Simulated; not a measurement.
# Converging the field response of a RbMgF3 (001), RbF faces film, part 3 of 3

Aim: a convergence study of the equivalent conductor thickness of a RbMgF3 (001), RbF faces film, with the cost of each setting.

Plane-wave DFT, PBE, built-in PAW (the session's first sound run).

So far, equivalent conductor thickness p/(ε₀AE) (Å): 6.04 in steps 2, 15, 16, 17 and 18.

## Step 19: Single point, box 26.1 Å (run 8)

This step: plane-wave DFT, LDA, built-in PAW.

Contents of input.yaml:

```yaml
crystal:
  lattice:
    - [4.06, 0.0, 0.0]
    - [0.0, 4.06, 0.0]
    - [0.0, 0.0, 26.12]
  atoms:
    - { symbol: Rb, position: [0.0, 0.0, 0.3445635528] }
    - { symbol: F, position: [0.5, 0.5, 0.3445635528] }
    - { symbol: Mg, position: [0.5, 0.5, 0.4222817764] }
    - { symbol: F, position: [0.0, 0.5, 0.4222817764] }
    - { symbol: F, position: [0.5, 0.0, 0.4222817764] }
    - { symbol: Rb, position: [0.0, 0.0, 0.5] }
    - { symbol: F, position: [0.5, 0.5, 0.5] }
    - { symbol: Mg, position: [0.5, 0.5, 0.5777182236] }
    - { symbol: F, position: [0.0, 0.5, 0.5777182236] }
    - { symbol: F, position: [0.5, 0.0, 0.5777182236] }
    - { symbol: Rb, position: [0.0, 0.0, 0.6554364472] }
    - { symbol: F, position: [0.5, 0.5, 0.6554364472] }
kpoints:
  mp_grid: { grid: [6, 6, 1] }
hamiltonian:
  xc: lda
scf:
  occupations: { method: fixed }
  convergence: { dr2_threshold: 1.0e-10 }
efield:
  axis: 3
  dipole_correction: true
  ramp_position: 0.97
  ramp_width: 0.06
  amplitude: 0.1
output:
  write_potential: true
  write_density: true
  volumetric_format: npy
```

Command:

```bash
$ dft run input.yaml --threads 2 --pin off --max-ram 3072MiB --backend cpu --events-out ev --progress --plain --runs-dir out
```

Numbers of over 12 decimals in the logs are rounded to 6 here.

What it wrote:

```text
[...]
Crystal: 12 atoms, lattice volume = 430.552 Å³
Basis set: ecut = 420 eV, 8439 PW (Γ)
Bands: 60, of which v1, the nominal top of the filled ones, is band 48 counted from 1 (47 counted from 0)
Symmetry: 8 space group operations
k-points: 10 of 36
[...]
k-point 0: bands = [... 44 lower, -2.9308, -2.9308, -2.5908, -2.5908, 2.7390, 3.4151, 3.6528, 4.6423, ... 8 higher]
  k-point 1: bands = [... 44 lower, -3.0045, -2.9655, -2.6660, -2.6512, 3.0186, 3.7203, 3.9311, 5.0056, ... 8 higher]
  k-point 2: bands = [... 44 lower, -3.0142, -2.9962, -2.8153, -2.7156, 3.7740, 4.4963, 4.7115, 5.8578, ... 8 higher]
  k-point 9: bands = [... 44 lower, -2.8484, -2.8484, -2.5157, -2.5157, 6.1247, 6.1247, 6.6077, 6.6077, ... 8 higher]
[key lines of the parts left out:]
SCF converged after 12 iterations
Free energy (F): -18890.676602 eV
Fermi energy:    -2.515715 eV
Dipole field:    D = 0.023351 V/Å  (p = 0.055561 e·Å, saw-weighted, corrected)
```

Wall time 4.6 s (2 threads of AMD EPYC 9R45 (Zen 5), shared host); peak memory 0.75 GiB; 8.8 s of CPU time.

The dipole corresponds to a conductor 6.099 Å thick, +0.96 % from the first choice, at 0.99 times its CPU time.

## Step 20: Run, box 26.1 Å (run 7)

This step: plane-wave DFT, r2SCAN, built-in PAW.

Changes to input.yaml since step 19:

```diff
@@ -21,3 +21,3 @@
 hamiltonian:
-  xc: lda
+  xc: r2scan
 scf:
```

What it wrote:

```text
[...]
Crystal: 12 atoms, lattice volume = 430.552 Å³
Basis set: ecut = 500 eV, 11047 PW (Γ), exchange–correlation on 120×120×768 points (64 copies of the dense FFT grid, shifted against one another)
Bands: 60, of which v1, the nominal top of the filled ones, is band 48 counted from 1 (47 counted from 0)
Symmetry: 8 space group operations
k-points: 10 of 36
[...]
k-point 0: bands = [... 44 lower, -3.0001, -3.0001, -2.6383, -2.6383, 3.1401, 3.8798, 4.0494, 5.0888, ... 8 higher]
  k-point 1: bands = [... 44 lower, -3.0684, -3.0284, -2.7079, -2.6950, 3.3982, 4.1420, 4.3269, 5.3661, ... 8 higher]
  k-point 2: bands = [... 44 lower, -3.0749, -3.0602, -2.8460, -2.7635, 4.1483, 4.8955, 5.0839, 6.1384, ... 8 higher]
  k-point 9: bands = [... 44 lower, -2.9205, -2.9205, -2.5665, -2.5665, 6.8624, 6.8624, 7.4199, 7.4199, ... 8 higher]
[key lines of the parts left out:]
SCF converged after 11 iterations
Free energy (F): -19375.725389 eV
Fermi energy:    -2.566530 eV
Dipole field:    D = 0.022333 V/Å  (p = 0.053140 e·Å, saw-weighted, corrected)
```

Run time: 10 s. Hardware: 2 threads; peak memory 1.4 GiB.

The dipole corresponds to a conductor 5.834 Å thick, -3.44 % from the first choice, at 2.2 times its CPU time.

## Step 21: Run, box 26.1 Å (run 8)

This step: plane-wave DFT, PBE, norm-conserving.

Changes to input.yaml since step 20:

```diff
@@ -21,3 +21,4 @@
 hamiltonian:
-  xc: r2scan
+  xc: pbe
+  pseudopotentials: { kind: nc }
 scf:
```

What it wrote:

```text
[...]
Crystal: 12 atoms, lattice volume = 430.552 Å³
Basis set: ecut = 1320 eV, 46563 PW (Γ)
Bands: 60, of which v1, the nominal top of the filled ones, is band 48 counted from 1 (47 counted from 0)
Symmetry: 8 space group operations
k-points: 10 of 36
[...]
k-point 0: bands = [... 44 lower, -2.5097, -2.5097, -2.1629, -2.1629, 2.8508, 3.6042, 3.8094, 4.9760, ... 8 higher]
  k-point 1: bands = [... 44 lower, -2.5797, -2.5424, -2.2342, -2.2207, 3.1132, 3.8780, 4.0782, 5.2644, ... 8 higher]
  k-point 2: bands = [... 44 lower, -2.5874, -2.5747, -2.3756, -2.2852, 3.8544, 4.6233, 4.8421, 6.0464, ... 8 higher]
  k-point 9: bands = [... 44 lower, -2.4310, -2.4310, -2.0926, -2.0926, 6.4560, 6.4560, 6.8548, 6.9793, ... 8 higher]
[key lines of the parts left out:]
SCF converged after 12 iterations
Free energy (F): -10239.610415 eV
Fermi energy:    -2.092579 eV
Dipole field:    D = 0.023133 V/Å  (p = 0.055043 e·Å, saw-weighted, corrected)
```

It took 25 s on 2 threads; peak memory 2.2 GiB.

The dipole corresponds to a conductor 6.042 Å thick, +0.02 % from the first choice, at 5.5 times its CPU time.

## Step 22: Run, box 26.1 Å (run 9)

This step: plane-wave DFT, PBE, JTH PAW.

Changes to input.yaml since step 21:

```diff
@@ -22,3 +22,3 @@
   xc: pbe
-  pseudopotentials: { kind: nc }
+  pseudopotentials: { kind: paw, source: jth }
 scf:
```

What it wrote:

```text
[...]
k-point 0: bands = [... 44 lower, -2.4164, -2.4164, -2.0662, -2.0662, 2.9312, 3.6888, 3.8805, 5.0514, ... 8 higher]
  k-point 1: bands = [... 44 lower, -2.4856, -2.4483, -2.1368, -2.1243, 3.1940, 3.9632, 4.1496, 5.3393, ... 8 higher]
  k-point 2: bands = [... 44 lower, -2.4906, -2.4812, -2.2768, -2.1896, 3.9372, 4.7113, 4.9146, 6.1228, ... 8 higher]
  k-point 9: bands = [... 44 lower, -2.3391, -2.3391, -1.9976, -1.9976, 6.5938, 6.5938, 6.9634, 7.1296, ... 8 higher]
[key lines of the parts left out:]
SCF converged after 12 iterations
Free energy (F): -19316.841881 eV
Fermi energy:    -1.997581 eV
Dipole field:    D = 0.022996 V/Å  (p = 0.054716 e·Å, saw-weighted, corrected)
```

Wall time 35 s (2 threads); peak memory 2.3 GiB; 67 s of CPU time.

The dipole corresponds to a conductor 6.007 Å thick, -0.58 % from the first choice, at 7.5 times its CPU time.

## Step 23: Side by side

Times are for 2 threads of AMD EPYC 9R45 (Zen 5), shared host. The series side by side:

| no. | setting | equivalent conductor thickness p/(ε₀AE) (Å) | time | memory (GiB) |
| --- | --- | --- | --- | --- |
| 1 | first choice | 6.041 | 4.7 s | 0.80 |
| 2 | cutoff 250 eV | 6.020 | 2.1 s | 0.51 |
| 3 | cutoff 330 eV | 6.034 | 3.2 s | 0.63 |
| 4 | cutoff 600 eV | 6.042 | 8 s | 1.1 |
| 5 | mesh 1x1 | 6.429 | 0.73 s | 0.46 |
| 6 | mesh 2x2 | 6.052 | 1.2 s | 0.68 |
| 7 | mesh 3x3 | 6.041 | 1.8 s | 0.63 |
| 8 | mesh 12x12 | 6.041 | 13 s | 1.1 |
| 9 | vacuum 10 Å | 6.040 | 3.3 s | 0.63 |
| 10 | vacuum 14 Å | 6.041 | 3.9 s | 0.69 |
| 11 | vacuum 26 Å | 6.041 | 6.1 s | 0.95 |
| 12 | field 0.005 V/Å | 6.041 | 4.6 s | 0.80 |
| 13 | field 0.03 V/Å | 6.041 | 4.6 s | 0.77 |
| 14 | field 0.3 V/Å | 6.044 | 4.7 s | 0.80 |
| 15 | SCF threshold 1e-04 eV | 6.038 | 4.2 s | 0.79 |
| 16 | SCF threshold 1e-06 eV | 6.041 | 4.4 s | 0.79 |
| 17 | SCF threshold 1e-08 eV | 6.041 | 4.5 s | 0.80 |
| 18 | LDA, built-in PAW (420 eV) | 6.099 | 4.6 s | 0.75 |
| 19 | r2SCAN, built-in PAW (500 eV) | 5.834 | 10 s | 1.4 |
| 20 | PBE, norm-conserving (1320 eV) | 6.042 | 25 s | 2.2 |
| 21 | PBE, JTH PAW (1500 eV) | 6.007 | 35 s | 2.3 |

## Step 24: Outcome

| Quantity | Value |
| --- | --- |
| equivalent conductor thickness, first choice | 6.041 Å |
| equivalent conductor thickness, cutoff 600 eV | 6.042 Å |
| equivalent conductor thickness, mesh 1x1 | 6.429 Å |
| equivalent conductor thickness, vacuum 26 Å | 6.041 Å |
| equivalent conductor thickness, LDA, built-in PAW (420 eV) | 6.099 Å |
| equivalent conductor thickness, r2SCAN, built-in PAW (500 eV) | 5.834 Å |

What this shows: The first choice gives 6.04 Å. Numerical settings off by more than 1 % against it: mesh 1x1 (+6.4 %). The cheapest single change that stays within 0.5 % is mesh 2x2, at 25 % of the CPU time. Functionals and files move it by +1.0 % (LDA, built-in PAW (420 eV)), -3.4 % (r2SCAN, built-in PAW (500 eV)), under 0.1 % (PBE, norm-conserving (1320 eV)) and -0.6 % (PBE, JTH PAW (1500 eV)). The film is symmetric and its atoms are held, so the dipole is the electronic response to the field alone. Times of a few seconds on a shared host rank the settings only roughly. In 2 runs of the series (cutoff 250 eV and vacuum 10 Å) the program warns that electrons reach the sawtooth's ramp, which makes dipole and work function less sure.

[Logs are printed without paths, hosts, clocks, repeated set-up lines and the standing remarks that a program may print on its own settings, such as how far it seeks lower states.]

[Hosts, paths, dates, database ids (printed as entryN), source tags and the programs' standing remarks are cut or masked in the printed files.]

[Maps of the electrostatic potential energy from the program leave out the sawtooth potential of an applied field or a dipole correction, so their vacuum need not be flat; planar profiles and work functions include it.]
